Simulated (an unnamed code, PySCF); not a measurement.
GeH₃O₄, SMILES [O][Ge]([OH])([OH])[OH] (connectivity only; charge and spin as stated), charge -1, multiplicity 1. Atoms are numbered in the order given.

```xyz
8

O     -1.4204     1.0138     0.1621
Ge    -0.1222    -0.0457    -0.0335
O     -0.4213    -1.3618    -1.2675
O      1.4529     0.7560    -0.5619
O      0.5596    -1.0104     1.3566
H     -1.2705    -1.1520    -1.6743
H      1.2417     1.6801    -0.7398
H      1.4737    -0.7262     1.4715
```
Charge -1, spin multiplicity 1.

Geometry optimised at B3LYP-D3(BJ)/def2-SVPD. The multiplicity is an assumed one; no other spin state was optimised. The isomer is the one that the SMILES or the coordinates give; other isomers of the formula were not compared. The values are those of a single conformer.

Two levels are set side by side: PBE-D3(BJ)/def2-SVPD (unnamed code) and B3LYP-D3(BJ)/def2-SVPD (unnamed code). Each level has its own optimised geometry; the coordinates shown are those of the second. Frequencies come from the Hessian of PySCF at each geometry. Differences are taken from unrounded values.

| quantity | B3LYP-D3(BJ) |
|---|---|
| mean bond length (Å) | 1.440 |
| bond O1–Ge2 (Å) | 1.687 |
| bond Ge2–O3 (Å) | 1.829 |
| bond Ge2–O4 (Å) | 1.845 |
| bond Ge2–O5 (Å) | 1.824 |
| bond O3–H6 (Å) | 0.965 |
| bond O4–H7 (Å) | 0.964 |
| bond O5–H8 (Å) | 0.964 |
| highest harmonic wavenumber (cm⁻¹) | 3859 |
| mean harmonic wavenumber (cm⁻¹) | 1050 |
| zero-point energy (kcal/mol) | 27.01 |

### Question
What does PBE-D3(BJ) give, and how far is it from B3LYP-D3(BJ)? (The exact figures need the calculation; the answer reports its results.)

### Answer

```
quantity                            PBE-D3(BJ)  PBE-D3(BJ) minus B3LYP-D3(BJ)
----------------------------------  ----------  -----------------------------
mean bond length (Å)                     1.454                          0.014
bond O1–Ge2 (Å)                          1.700                          0.013
bond Ge2–O3 (Å)                          1.846                          0.018
bond Ge2–O4 (Å)                          1.865                          0.020
bond Ge2–O5 (Å)                          1.843                          0.018
bond O3–H6 (Å)                           0.974                          0.010
bond O4–H7 (Å)                           0.974                          0.010
bond O5–H8 (Å)                           0.974                          0.010
highest harmonic wavenumber (cm⁻¹)        3735                           -123
mean harmonic wavenumber (cm⁻¹)           1018                            -31
zero-point energy (kcal/mol)             26.20                          -0.81
```

GGA bonds tend to be longer and softer than those of functionals with exact exchange. Differences between two approximate levels are no errors against the true value.
